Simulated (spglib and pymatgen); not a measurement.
**CeZnAu: one structure**

```
CELL_PARAMETERS angstrom
      7.15440     0.00000     0.00000
      0.00000     4.62706     0.00000
      0.00000     0.00000     7.98910
ATOMIC_POSITIONS crystal
  Ce 0.99411 0.75000 0.22358
  Ce 0.00589 0.25000 0.77642
  Ce 0.50589 0.25000 0.72358
  Ce 0.49411 0.75000 0.27642
  Zn 0.70550 0.25000 0.08201
  Zn 0.29450 0.75000 0.91799
  Zn 0.79450 0.75000 0.58201
  Zn 0.20550 0.25000 0.41799
  Au 0.27523 0.25000 0.08642
  Au 0.72477 0.75000 0.91358
  Au 0.22477 0.75000 0.58642
  Au 0.77523 0.25000 0.41358
```

Convert this structure to an XYZ file.


```xyz
12
Lattice="7.1544 0.0000 0.0000 0.0000 4.6271 0.0000 0.0000 0.0000 7.9891" Properties=species:S:1:pos:R:3 pbc="T T T"
Ce     7.1123     3.4703     1.7862
Ce     0.0421     1.1568     6.2029
Ce     3.6193     1.1568     5.7808
Ce     3.5351     3.4703     2.2083
Zn     5.0474     1.1568     0.6552
Zn     2.1070     3.4703     7.3339
Zn     5.6842     3.4703     4.6497
Zn     1.4702     1.1568     3.3394
Au     1.9691     1.1568     0.6904
Au     5.1853     3.4703     7.2987
Au     1.6081     3.4703     4.6850
Au     5.5463     1.1568     3.3041
```

Coordinates from mp-13549 of the Materials Project (computed, not measured). (spglib and pymatgen; tolerance 0.01 Å.)
